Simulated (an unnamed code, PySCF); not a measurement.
C₃H₄O₂. Atoms are numbered in the order given.

```xyz
9

O     -0.8888    -1.2670     0.0000
C      0.3442    -1.2368     0.0000
C      1.1070    -0.0093     0.0000
C      0.4309     1.1791     0.0000
O     -0.8766     1.2838     0.0000
H      0.9086    -2.1964     0.0000
H      2.1974    -0.0275     0.0000
H      0.9520     2.1457     0.0000
H     -1.2276     0.3459     0.0000
```
Charge 0, spin multiplicity 1.

Coordinates come from a ωB97X-D3(BJ)/def2-SVP optimisation. The values are those of a single conformer.

Vertical ionisation energy (IE) and electron affinity (EA) in eV. Rows of orbital energies are one-electron estimates. Where ΔSCF, EOM or ADC give a negative EA the extra electron is unbound and the value depends on the basis.

| level | IE | EA |
|---|---|---|
| −ε(HOMO), −ε(LUMO), PBE0/def2-TZVP (PySCF) | 7.44 | 1.76 |
| −ε(HOMO), −ε(LUMO), PBE/def2-TZVP (PySCF) | 6.20 | 2.71 |
| ΔSCF, PBE0/def2-SVPD (unnamed code), final states of multiplicity 2 and 2 | … | … |
| ΔSCF, PBE/def2-SVPD (unnamed code), final states of multiplicity 2 and 2 | 9.71 | -0.25 |

Fill in the missing entries. (An estimate is asked for; the answer gives what the named calculation found.)


- ΔSCF, PBE0/def2-SVPD (unnamed code), final states of multiplicity 2 and 2, IE: 9.77
- ΔSCF, PBE0/def2-SVPD (unnamed code), final states of multiplicity 2 and 2, EA: -0.18

What vertical singlet–triplet gap does ΔSCF give with PBE0/def2-SVPD (unnamed code) and with PBE/def2-SVPD (unnamed code)? (The exact figures need the calculation; the answer reports its results.)

3.18 and 3.22 eV (triplet above singlet where positive).
